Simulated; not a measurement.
## ScGaAg: relaxing a made-up structure

Starting from a made-up structure for ScGaAg, the aim is the relaxed cell, its shortest contacts and, where a second run follows, its electronic structure.

Calculated with an electronic-structure code; DFT, PBE, plane-wave PAW, files of the set soft_1, scalar-relativistic, no spin, cell and ions relaxed at zero pressure; PAW set soft_1.

### Step 1. Starting point

It takes space group P6_3mc (No. 186, hexagonal). Conventional cell: a = 4.426 Å, b = 4.426 Å, c = 6.897 Å, α = 90.00°, β = 90.00°, γ = 120.00°. Nearest to Ag lie 3 Ga at 2.60 Å and 3 Sc at 2.90 Å. Ga has 4 Ag at 2.60 to 2.96 Å and 6 Sc at 3.00 to 3.17 Å nearest. Nearest to Sc lie 3 Ag at 2.90 Å and 6 Ga at 3.00 to 3.17 Å. Farther neighbours are not listed.

Coordinates:

```cif
data_structure
_symmetry_space_group_name_H-M 'P 1'
_symmetry_Int_Tables_number 1
_cell_length_a 4.4260
_cell_length_b 4.4260
_cell_length_c 6.8970
_cell_angle_alpha 90.000
_cell_angle_beta 90.000
_cell_angle_gamma 120.000
_cell_volume 117.01
loop_
_atom_site_label
_atom_site_type_symbol
_atom_site_fract_x
_atom_site_fract_y
_atom_site_fract_z
_atom_site_occupancy
Ag1 Ag 0.66667 0.33333 0.53010 1
Ag2 Ag 0.33333 0.66667 0.03010 1
Ga3 Ga 0.33333 0.66667 0.45910 1
Ga4 Ga 0.66667 0.33333 0.95910 1
Sc5 Sc 0.00000 0.00000 0.73020 1
Sc6 Sc 0.00000 0.00000 0.23020 1
```

### Step 2. Relaxation of the guess

The guess takes its coordinates from another compound and its volume from a rule, so the cell and any free coordinates are relaxed together.

Contents of input.yaml:

```yaml
crystal:
  lattice:
    - [4.426, 0.0, 0.0]
    - [-2.213, 3.833028437, 0.0]
    - [0.0, 0.0, 6.897]
  atoms:
    - { symbol: Ag, position: [0.666666667, 0.333333333, 0.5301] }
    - { symbol: Ag, position: [0.333333333, 0.666666667, 0.0301] }
    - { symbol: Ga, position: [0.333333333, 0.666666667, 0.4591] }
    - { symbol: Ga, position: [0.666666667, 0.333333333, 0.9591] }
    - { symbol: Sc, position: [0.0, 0.0, 0.7302] }
    - { symbol: Sc, position: [0.0, 0.0, 0.2302] }
kpoints:
  mp_grid: { grid: [7, 7, 4] }
scf:
  occupations: { method: fermi_dirac, width: 0.05 }
hamiltonian:
  xc: pbe
  pseudopotentials: { kind: paw, paw: { folder: soft_1 } }
relax:
  f_tol: 0.015
  max_steps: 70
  cell: {}
output:
  forces: true
  stress: true
```

Started as:

```console
$ dft run input.yaml --threads 4 --pin off --max-ram 10240MiB --backend cpu --events-out ev --progress --plain --runs-dir out
```

Numbers of over 12 decimals in the logs are rounded to 6 here.

What it wrote:

```text
Engine: dft, x86_64-unknown-linux-gnu
Pseudopotentials: kind: paw
Pseudopotential: Ag, paw, valence charge 19, recommended cutoff 420 eV (normal), soft_1/Ag.paw
Pseudopotential: Ga, paw, valence charge 13, recommended cutoff 420 eV (normal), soft_1/Ga.paw
Pseudopotential: Sc, paw, valence charge 11, recommended cutoff 420 eV (normal), soft_1/Sc.paw
Functional definition: PBE
  parameter kappa = 0.804
  parameter beta = 0.066725
  exchange = pbe_x(kappa = kappa, mu = beta*pi^2/3)
  correlation = pbe_c(beta = beta)
Crystal: 6 atoms, lattice volume = 117.007 Å³
Basis set: ecut = 420 eV, 2321 PW (Γ), exchange–correlation on 60×60×96 points (8 copies of the dense FFT grid, shifted against one another)
Bands: 52, of which v1, the nominal top of the filled ones, is band 43 counted from 1 (42 counted from 0)
Symmetry: 12 space group operations
Space group: P63mc (ITA 186), of the structure as read, at distance tolerance 4.9e-5 Å
k-points: 24 of 196 (time reversal used)
Non-local potential: Ag, projectors of the file, l = 0: 3, l = 1: 2, l = 2: 2, l = 3: 1
Non-local potential: Ga, projectors of the file, l = 0: 2, l = 1: 2, l = 2: 3, l = 3: 1
Non-local potential: Sc, projectors of the file, l = 0: 3, l = 1: 2, l = 2: 3, l = 3: 1
PAW form: soft (Blöchl's): semilocal exchange-correlation on the pseudo side does not see the compensation charge
PAW one-centre angular grid: Ag, 590 points (default); XC on 64 Gauss nodes
PAW one-centre angular grid: Ga, 590 points (default); XC on 64 Gauss nodes
PAW one-centre angular grid: Sc, 590 points (default); XC on 64 Gauss nodes
Initial density: superposition of atomic densities (chi_scale 0.1, normalization cell, long waves kept (reshape's long-wave potential 0.00 eV rms))
Initial wavefunctions: pseudopotential atomic-orbital guess
Functional: x = pbe(κ = 0.804, μ = 0.219515), c = pbe(β = 0.066725)
SCF iter   1: F=—  HF=-27027.159270 eV  |F-HF|=—  |Δ(HF+E_count)|=         —  Δρ=1.58e-1  dr2=4.42e1  ethr=3.10e-3  ⟨swp⟩=5.5  Hψ=3798  notcnv=0
preconditioner: auto → Kerker (q_TF=auto, 2.592 Å⁻¹)  [metal: Δε(μ)=0.010 eV  Ē_g=8.272 eV  σ=0.050 eV  W_gap=0.05  n_scr=34 (ndim 8)  ℏωp=25.2 eV  f_vac=0.000  D(μ)=8.00/eV (n_scr^D=96)]
SCF iter   2: F=—  HF=-27022.999355 eV  |F-HF|=—  |Δ(HF+E_count)|=    4.16e0  Δρ=6.98e-2  dr2=1.03e1  ethr=3.10e-3  ⟨swp⟩=2.1  Hψ=2642  notcnv=0  defer=10
SCF iter   3: F=—  HF=-27021.625256 eV  |F-HF|=—  |Δ(HF+E_count)|=    1.37e0  Δρ=2.33e-2  dr2=1.40e0  ethr=3.10e-3  ⟨swp⟩=2.2  Hψ=1949  notcnv=0  defer=25
SCF iter   4: F=—  HF=-27021.380261 eV  |F-HF|=—  |Δ(HF+E_count)|=   2.45e-1  Δρ=8.81e-3  dr2=1.90e-1  ethr=1.63e-3  ⟨swp⟩=2.0  Hψ=2215  notcnv=0  defer=36
SCF iter   5: F=—  HF=-27021.321475 eV  |F-HF|=—  |Δ(HF+E_count)|=   5.88e-2  Δρ=3.52e-3  dr2=2.10e-2  ethr=2.21e-4  ⟨swp⟩=2.1  Hψ=2095  notcnv=0  defer=40
SCF iter   6: F=—  HF=-27021.315957 eV  |F-HF|=—  |Δ(HF+E_count)|=   5.52e-3  Δρ=1.27e-3  dr2=2.27e-3  ethr=2.44e-5  ⟨swp⟩=2.1  Hψ=2123  notcnv=0  defer=44
SCF iter   7: F=—  HF=-27021.315761 eV  |F-HF|=—  |Δ(HF+E_count)|=   1.96e-4  Δρ=2.08e-4  dr2=5.20e-5  ethr=2.64e-6  ⟨swp⟩=2.1  Hψ=1585  notcnv=0  defer=44
SCF iter   8: F=—  HF=-27021.315730 eV  |F-HF|=—  |Δ(HF+E_count)|=   3.13e-5  Δρ=4.91e-5  dr2=3.21e-6  ethr=6.05e-8  ⟨swp⟩=2.0  Hψ=1611  notcnv=0  defer=44
SCF iter   9: F=—  HF=-27021.315731 eV  |F-HF|=—  |Δ(HF+E_count)|=   6.88e-7  Δρ=1.24e-5  dr2=2.62e-7  ethr=3.73e-9  ⟨swp⟩=2.0  Hψ=1645  notcnv=0  defer=44
SCF iter  10: F=-27021.315731 eV  HF=-27021.315731 eV  |F-HF|=4.34e-9  |Δ(HF+E_count)|=   1.31e-8  Δρ=3.75e-6  dr2=2.09e-8  ethr=1.16e-10  ⟨swp⟩=4.0  Hψ=3868  notcnv=0
SCF 1 converged in 10 iterations: F = -27021.315731 eV  dr2 = 2.09e-8
  greatest PAW one-centre occupation: 1.002 electrons in one spin orbital (limit 2), on the Ag atom at site 1 (counted from 0), in its partial waves of l = 0
relax step   1: F+E_penalty+E_count = -27021.31573075 eV  Δ(F+E_penalty+E_count) = +0.000e0 eV  max|allowed force component| = 3.322e-1 eV/Å  Δτ_max = 0.0000 Å  P = -0.823 GPa  Ω = 117.007 Å³  (10 SCF iters, dr2 threshold 1.00e-7 eV, accepted)
Crystal: 6 atoms, lattice volume = 113.172 Å³
Basis set: ecut = 420 eV, 2235 PW (Γ), exchange–correlation on 60×60×96 points (8 copies of the dense FFT grid, shifted against one another)
Initial density: handed on by an earlier stage of this run
Initial wavefunctions: those handed on with the density
iter 1 solved again at ethr=1.43e-4 eV; its pass at ethr=3.10e-3 eV (dr2=1.23e-1 eV) is discarded
SCF iter   1: F=—  HF=-27021.476705 eV  |F-HF|=—  |Δ(HF+E_count)|=         —  Δρ=8.51e-3  dr2=1.22e-1  ethr=1.43e-4  ⟨swp⟩=2.3  Hψ=6247  notcnv=0
preconditioner: auto → Kerker (q_TF=auto, 2.606 Å⁻¹)  [metal: Δε(μ)=0.044 eV  Ē_g=9.842 eV  σ=0.050 eV  W_gap=0.21  n_scr=34 (ndim 8)  ℏωp=25.6 eV  f_vac=0.000  D(μ)=5.55/eV (n_scr^D=54)]
SCF iter   2: F=—  HF=-27021.454676 eV  |F-HF|=—  |Δ(HF+E_count)|=   2.20e-2  Δρ=4.42e-3  dr2=3.52e-2  ethr=1.42e-4  ⟨swp⟩=2.0  Hψ=1454  notcnv=0
SCF iter   3: F=—  HF=-27021.447890 eV  |F-HF|=—  |Δ(HF+E_count)|=   6.79e-3  Δρ=9.49e-4  dr2=1.18e-3  ethr=4.10e-5  ⟨swp⟩=2.0  Hψ=1803  notcnv=0
SCF iter   4: F=—  HF=-27021.447854 eV  |F-HF|=—  |Δ(HF+E_count)|=   3.65e-5  Δρ=4.50e-4  dr2=1.97e-4  ethr=1.38e-6  ⟨swp⟩=2.0  Hψ=2059  notcnv=0
SCF iter   5: F=—  HF=-27021.447731 eV  |F-HF|=—  |Δ(HF+E_count)|=   1.23e-4  Δρ=2.08e-4  dr2=4.88e-5  ethr=2.30e-7  ⟨swp⟩=3.0  Hψ=2249  notcnv=0
SCF iter   6: F=—  HF=-27021.447706 eV  |F-HF|=—  |Δ(HF+E_count)|=   2.41e-5  Δρ=7.11e-5  dr2=6.60e-6  ethr=5.67e-8  ⟨swp⟩=2.0  Hψ=1779  notcnv=0
SCF iter   7: F=-27021.447706 eV  HF=-27021.447706 eV  |F-HF|=5.19e-8  |Δ(HF+E_count)|=   8.28e-7  Δρ=1.32e-5  dr2=2.24e-7  ethr=6.98e-10  ⟨swp⟩=3.8  Hψ=5513  notcnv=0
SCF 2 converged in 7 iterations: F = -27021.447706 eV  dr2 = 2.24e-7
relax step   2: F+E_penalty+E_count = -27021.44770562 eV  Δ(F+E_penalty+E_count) = -1.320e-1 eV  max|allowed force component| = 2.168e-1 eV/Å  Δτ_max = 0.0747 Å  P = +0.714 GPa  Ω = 113.172 Å³  energy of the carried Pulay correction = +1.134e-3 eV  (7 SCF iters, dr2 threshold 6.00e-7 eV, accepted)
Crystal: 6 atoms, lattice volume = 113.008 Å³
Basis set: ecut = 420 eV, 2187 PW (Γ), exchange–correlation on 60×60×96 points (8 copies of the dense FFT grid, shifted against one another)
iter 1 solved again at ethr=3.70e-5 eV; its pass at ethr=3.10e-3 eV (dr2=3.18e-2 eV) is discarded
SCF iter   1: F=—  HF=-27021.497550 eV  |F-HF|=—  |Δ(HF+E_count)|=         —  Δρ=6.13e-3  dr2=3.16e-2  ethr=3.70e-5  ⟨swp⟩=2.0  Hψ=6366  notcnv=0
preconditioner: auto → Kerker (q_TF=auto, 2.607 Å⁻¹)  [metal: Δε(μ)=0.028 eV  Ē_g=9.923 eV  σ=0.050 eV  W_gap=0.14  n_scr=34 (ndim 8)  ℏωp=25.7 eV  f_vac=0.000  D(μ)=4.58/eV (n_scr^D=34)]
SCF iter   2: F=—  HF=-27021.490950 eV  |F-HF|=—  |Δ(HF+E_count)|=   6.60e-3  Δρ=3.28e-3  dr2=9.43e-3  ethr=3.67e-5  ⟨swp⟩=2.0  Hψ=1607  notcnv=0
SCF iter   3: F=—  HF=-27021.489441 eV  |F-HF|=—  |Δ(HF+E_count)|=   1.51e-3  Δρ=5.74e-4  dr2=2.50e-4  ethr=1.10e-5  ⟨swp⟩=2.0  Hψ=2158  notcnv=0
SCF iter   4: F=—  HF=-27021.489481 eV  |F-HF|=—  |Δ(HF+E_count)|=   4.02e-5  Δρ=1.70e-4  dr2=3.49e-5  ethr=2.91e-7  ⟨swp⟩=2.0  Hψ=2218  notcnv=0
SCF iter   5: F=—  HF=-27021.489478 eV  |F-HF|=—  |Δ(HF+E_count)|=   3.17e-6  Δρ=7.87e-5  dr2=5.44e-6  ethr=4.05e-8  ⟨swp⟩=2.2  Hψ=2327  notcnv=0
SCF iter   6: F=—  HF=-27021.489476 eV  |F-HF|=—  |Δ(HF+E_count)|=   2.44e-6  Δρ=3.17e-5  dr2=1.55e-6  ethr=6.33e-9  ⟨swp⟩=3.0  Hψ=2160  notcnv=0
SCF iter   7: F=-27021.489475 eV  HF=-27021.489475 eV  |F-HF|=1.92e-7  |Δ(HF+E_count)|=   4.77e-7  Δρ=1.43e-5  dr2=2.89e-7  ethr=6.98e-10  ⟨swp⟩=5.0  Hψ=5337  notcnv=0
SCF 3 converged in 7 iterations: F = -27021.489475 eV  dr2 = 2.89e-7
relax step   3: F+E_penalty+E_count = -27021.48947507 eV  Δ(F+E_penalty+E_count) = -4.177e-2 eV  max|allowed force component| = 1.695e-1 eV/Å  Δτ_max = 0.0534 Å  P = +0.137 GPa  Ω = 113.008 Å³  energy of the carried Pulay correction = +1.184e-3 eV  (7 SCF iters, dr2 threshold 6.00e-7 eV, accepted)
[...]
relax step   4: F+E_penalty+E_count = -27021.52164151 eV  Δ(F+E_penalty+E_count) = -3.217e-2 eV  max|allowed force component| = 1.140e-2 eV/Å  Δτ_max = 0.1457 Å  P = +0.882 GPa  Ω = 111.531 Å³  energy of the carried Pulay correction = +1.631e-3 eV  (8 SCF iters, dr2 threshold 6.00e-7 eV, accepted)
[...]
relax step   5: F+E_penalty+E_count = -27021.52524901 eV  Δ(F+E_penalty+E_count) = -3.607e-3 eV  max|allowed force component| = 1.835e-3 eV/Å  Δτ_max = 0.0149 Å  P = -0.060 GPa  Ω = 112.572 Å³  energy of the carried Pulay correction = +1.315e-3 eV  (6 SCF iters, dr2 threshold 6.00e-7 eV, accepted)
[...]
relax step   6: F+E_penalty+E_count = -27021.52527923 eV  Δ(F+E_penalty+E_count) = -3.022e-5 eV  max|allowed force component| = 2.944e-4 eV/Å  Δτ_max = 0.0020 Å  P = -0.023 GPa  Ω = 112.561 Å³  energy of the carried Pulay correction = +1.318e-3 eV  (6 SCF iters, dr2 threshold 2.11e-8 eV, accepted)
[...]
relax step   7: F+E_penalty+E_count = -27021.52530642 eV  Δ(F+E_penalty+E_count) = -2.719e-5 eV  max|allowed force component| = 1.574e-4 eV/Å  Δτ_max = 0.0001 Å  P = +0.004 GPa  Ω = 112.504 Å³  energy of the carried Pulay correction = +1.335e-3 eV  (6 SCF iters, dr2 threshold 7.78e-9 eV, accepted)
Basis set: ecut = 420 eV, 2187 PW (Γ), exchange–correlation on 64×64×90 points (8 copies of the dense FFT grid, shifted against one another)
Initial wavefunctions: pseudopotential atomic-orbital guess (no wavefunctions were taken with the density)
iter 1 solved again at ethr=7.52e-8 eV; its pass at ethr=3.10e-3 eV (dr2=6.47e-5 eV) is discarded
SCF iter   1: F=—  HF=-27021.524070 eV  |F-HF|=—  |Δ(HF+E_count)|=         —  Δρ=2.75e-4  dr2=4.20e-6  ethr=7.52e-8  ⟨swp⟩=3.0  Hψ=6833  notcnv=0
preconditioner: auto → Kerker (q_TF=auto, 2.609 Å⁻¹)  [metal: Δε(μ)=0.051 eV  Ē_g=9.948 eV  σ=0.050 eV  W_gap=0.25  n_scr=34 (ndim 8)  ℏωp=25.7 eV  f_vac=0.000  D(μ)=3.86/eV (n_scr^D=22)]
SCF iter   2: F=—  HF=-27021.524290 eV  |F-HF|=—  |Δ(HF+E_count)|=   2.19e-4  Δρ=1.46e-4  dr2=1.87e-6  ethr=4.89e-9  ⟨swp⟩=2.2  Hψ=1951  notcnv=0
SCF iter   3: F=—  HF=-27021.524361 eV  |F-HF|=—  |Δ(HF+E_count)|=   7.11e-5  Δρ=2.09e-5  dr2=3.34e-8  ethr=2.18e-9  ⟨swp⟩=2.0  Hψ=1857  notcnv=0
SCF iter   4: F=—  HF=-27021.524362 eV  |F-HF|=—  |Δ(HF+E_count)|=   1.15e-6  Δρ=5.67e-6  dr2=1.28e-8  ethr=3.88e-11  ⟨swp⟩=2.0  Hψ=2134  notcnv=0
SCF iter   5: F=—  HF=-27021.524362 eV  |F-HF|=—  |Δ(HF+E_count)|=   8.31e-8  Δρ=1.56e-6  dr2=1.46e-9  ethr=1.49e-11  ⟨swp⟩=2.0  Hψ=1885  notcnv=0
SCF iter   6: F=—  HF=-27021.524362 eV  |F-HF|=—  |Δ(HF+E_count)|=   3.81e-9  Δρ=6.19e-7  dr2=9.25e-11  ethr=1.70e-12  ⟨swp⟩=2.0  Hψ=1892  notcnv=0
SCF iter   7: F=-27021.524362 eV  HF=-27021.524362 eV  |F-HF|=3.64e-12  |Δ(HF+E_count)|=  8.26e-10  Δρ=5.60e-8  dr2=3.95e-12  ethr=1.00e-12  ⟨swp⟩=4.0  Hψ=3805  notcnv=0
SCF 8 converged in 7 iterations: F = -27021.524362 eV  dr2 = 3.95e-12
relax step   8: F+E_penalty+E_count = -27021.52436203 eV  Δ(F+E_penalty+E_count) = +9.444e-4 eV  max|allowed force component| = 1.587e-4 eV/Å  Δτ_max = 0.0000 Å  P = -0.002 GPa  Ω = 112.504 Å³  stress off target by 3.11e-3 GPa  SCF on the basis re-selected at this cell (its energy is not comparable with the rows above)  (7 SCF iters)
basis re-selected at this cell: Δ(F+E_penalty+E_count) = +9.444e-4 eV, ΔP = -0.005 GPa vs the last step (what re-selecting the basis moved, of the pressure what is left beyond the Pulay correction that the steps carried, after the strain that the cell walked since its last selection, with what the two solves' SCF thresholds leave and, on support functions, any second-order correction that the steps lacked; it is no measure of the basis error at this ecutwfc). The dense FFT grid was sized anew with the basis: this SCF ran on 32×32×45 points, the steps before it on 30×30×48, so part of this shift can come from that change (see relax.cell in the input reference). [rest of the remark cut]
SCF converged after 7 iterations
Free energy (F): -27021.524362 eV
Harris-Foulkes:  -27021.524362 eV  (|F-HF|=3.64e-12)
Internal energy: -27021.491593 eV  (E = F + TS)
E sigma→0 (E₀):  -27021.507977 eV
Entropy (-TS):   -0.032769 eV (-5.462 meV/atom)
Fermi energy:    12.802406 eV
--- Per-component energies (eV) ---
  E_band       = -923.555591
  E_kinetic    = 1570.197989
  E_local      = -9053.952206  (includes V_loc(G=0)·N_el)
  E_nonlocal   = 156.876101
  E_hartree    = 4639.468000
  E_xc         = -618.905151
  E_vxc        = -728.931867  (∫ρ·V_xc dr)
  E_paw        = -13867.001945  (= ΣΔE_a)
  E_vpaw       = -2146.682144  (= ΣTr[D̂ρ^β])
  E_aug_tail   = 0.000406  (compensation charges beyond the density's cutoff)
  E_ewald      = -9848.174787
  E_smearing   = -0.032769  (= −TS)
  E_closure    = -0.000000  (closes the sum)
  Σ components = -27021.524362   (vs F -27021.524362, Δ=0.00e0)
--- Forces (eV/Å), atoms counted from 1 ---
  atom   1  Ag     0.00000000    -0.00000000    -0.00015865
  atom   2  Ag     0.00000000     0.00000000    -0.00015865
  atom   3  Ga    -0.00000000     0.00000000     0.00011712
  atom   4  Ga     0.00000000    -0.00000000     0.00011712
  atom   5  Sc     0.00000000    -0.00000000     0.00004155
  atom   6  Sc    -0.00000000     0.00000000     0.00004155
  max |Σ_I F_I| component: 2.51e-8 eV/Å
--- Stress (GPa, compression-positive) ---
       -0.003109      -0.000000      -0.000000
        0.000000      -0.003109       0.000000
       -0.000000       0.000000       0.001705
  P = ⅓ Tr σ = -0.0015 GPa (-0.015 kbar)
--- Relaxed structure (7 steps of the walk, 7 accepted, 1 SCFs on fresh bases) ---
  F+E_penalty+E_count = -27021.52436203 eV   max|allowed force component| = 1.587e-4 eV/Å   (the final SCF, on the basis selected at the relaxed cell)
  cell:  # Å, volume = 112.5045 Å³
    - [4.521692, 0, 0]
    - [-2.260846, 3.915900, 0]
    - [0, 0, 6.353855]
  atoms:
    - { symbol: Ag, position: [0.666667, 0.333333, 0.489832] }
    - { symbol: Ag, position: [0.333333, 0.666667, -0.010168] }
    - { symbol: Ga, position: [0.333333, 0.666667, 0.489769] }
    - { symbol: Ga, position: [0.666667, 0.333333, 0.989769] }
    - { symbol: Sc, position: [0, 0, 0.739798] }
    - { symbol: Sc, position: [0, 0, 0.239798] }
```

Wall time 23 s (4 threads of Intel Xeon at 2.60GHz (Ice Lake), shared host); peak memory 0.58 GiB; 83 s of CPU time.

The steps of the relaxation:

| step | energy less that of the first step (eV) | largest force component (eV/Å) | pressure (GPa) | volume (Å³) |
| --- | --- | --- | --- | --- |
| 1 | 0.0000 | 0.3322 | -0.82 | 117.01 |
| 2 | -0.1320 | 0.2168 | 0.71 | 113.17 |
| 3 | -0.1737 | 0.1695 | 0.14 | 113.01 |
| 4 | -0.2059 | 0.0114 | 0.88 | 111.53 |
| 5 | -0.2095 | 0.0018 | -0.06 | 112.57 |
| 6 | -0.2095 | 0.0003 | -0.02 | 112.56 |
| 7 | -0.2096 | 0.0002 | 0.00 | 112.50 |
| 8* | -0.2086 | 0.0002 | 0.00 | 112.50 |

Relaxation steps marked * repeat the geometry before them on a plane-wave basis chosen anew for their cell, so energy and pressure can jump there.

The run keeps the 12 symmetry operations that it works with, so distortions that break them were not tested.

| cell as run | before | after | change |
| --- | --- | --- | --- |
| a (Å) | 4.426 | 4.522 | +2.2 % |
| b (Å) | 4.426 | 4.522 | +2.2 % |
| c (Å) | 6.897 | 6.354 | -7.9 % |
| volume (Å³/atom) | 19.50 | 18.75 | -3.8 % |

The atoms that moved most (Å, as changes of fractional coordinates times the final cell):

| atom | dx | dy | dz | length |
| --- | --- | --- | --- | --- |
| Ag2 | 0.000 | 0.000 | -0.256 | 0.256 |
| Ag1 | 0.000 | 0.000 | -0.256 | 0.256 |
| Ga3 | 0.000 | 0.000 | 0.195 | 0.195 |
| Ga4 | 0.000 | 0.000 | 0.195 | 0.195 |
| Sc6 | 0.000 | 0.000 | 0.061 | 0.061 |
| Sc5 | 0.000 | 0.000 | 0.061 | 0.061 |

The relaxed structure:

```cif
data_structure
_symmetry_space_group_name_H-M 'P 1'
_symmetry_Int_Tables_number 1
_cell_length_a 4.5217
_cell_length_b 4.5217
_cell_length_c 6.3539
_cell_angle_alpha 90.000
_cell_angle_beta 90.000
_cell_angle_gamma 120.000
_cell_volume 112.50
loop_
_atom_site_label
_atom_site_type_symbol
_atom_site_fract_x
_atom_site_fract_y
_atom_site_fract_z
_atom_site_occupancy
Ag1 Ag 0.66667 0.33333 0.48983 1
Ag2 Ag 0.33333 0.66667 0.98983 1
Ga3 Ga 0.33333 0.66667 0.48977 1
Ga4 Ga 0.66667 0.33333 0.98977 1
Sc5 Sc 0.00000 0.00000 0.73980 1
Sc6 Sc 0.00000 0.00000 0.23980 1
```

Numbers from this step:

```
free energy             : -27021.5244 eV
energy at zero smearing : -27021.5080 eV
smearing term TS        : 0.03277 eV
Fermi energy            : 12.80 eV
electrons               : 86
symmetry operations     : 12
pressure                : -0.001504 GPa
```

Shortest distances by pair of elements, guess and relaxed (not always the same contact):

| pair | guess (Å) | relaxed (Å) |
| --- | --- | --- |
| Ag–Ga | 2.602 | 2.611 |
| Ag–Sc | 2.904 | 3.056 |
| Ga–Sc | 3.004 | 3.056 |
| Sc–Sc | 3.448 | 3.177 |
| Ag–Ag | 4.292 | 4.112 |

The relaxation ends with a largest force component of 1.6e-4 eV/Å and a pressure of 0.00 GPa.

### Step 3. Results

- space group, relaxed: P6_3/mmc
- conventional cell: a = 4.522, b = 4.522, c = 6.354 Å; α = 90.0°, β = 90.0°, γ = 120.0°
- volume per atom: 18.75 Å³ (guess 19.50)

In words: ScGaAg relaxes to P6_3/mmc with a = 4.522, b = 4.522 and c = 6.354 Å. The guessed volume was 4 % too large. The symmetry rose from P6_3mc to P6_3/mmc, so the distortion of the structure type doesn't survive with these elements. Mesh and cutoff weren't tested. No dispersion term is used, so weakly bound directions may come out too long. The runs have no spin, and magnetism wasn't tested. Nothing here tests whether the compound is stable against decomposition.

[Logs are printed without paths, hosts, clocks, repeated set-up lines and the standing remarks that a program may print on its own settings, such as how far it seeks lower states.]

[Hosts, paths, dates, database ids (printed as entryN), source tags and the programs' standing remarks are cut or masked in the printed files.]
